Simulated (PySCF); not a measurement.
Gas-phase reaction: TeO2 + 3 F2 ⇌ TeF4 + 2 FO

Computed with PySCF (xtb for GFN2) and rigid-rotor harmonic-oscillator thermochemistry at 1 bar. † marks an energy on the PBE0/def2-TZVP geometry and frequencies; other levels use their own. Open shells (unrestricted): FO (multiplicity 2); the rest are closed-shell singlets. GFN2 has no spin-polarisation term. Spin-orbit splitting is ignored; it lowers the true energy and changes the entropy of FO. Te: scalar-relativistic def2 core potential, no spin-orbit coupling. Warning, point group unlike the PBE0 one: TeF4 (GFN2-xTB).

GFN2-xTB gives ΔH°(298 K) = -359 kJ.

What do LDA/def2-TZVP†, ωB97M-V/def2-TZVP†, M06-2X/def2-TZVP† give?

LDA/def2-TZVP†: -670 kJ; ωB97M-V/def2-TZVP†: -722 kJ; M06-2X/def2-TZVP†: -763 kJ. For scale, ΔH°(298 K) is -359 kJ at this level, -722 kJ at ωB97M-V/def2-TZVP†, and runs from -990 to -359 kJ over the 18 levels computed († marks an energy on the PBE0/def2-TZVP geometry).
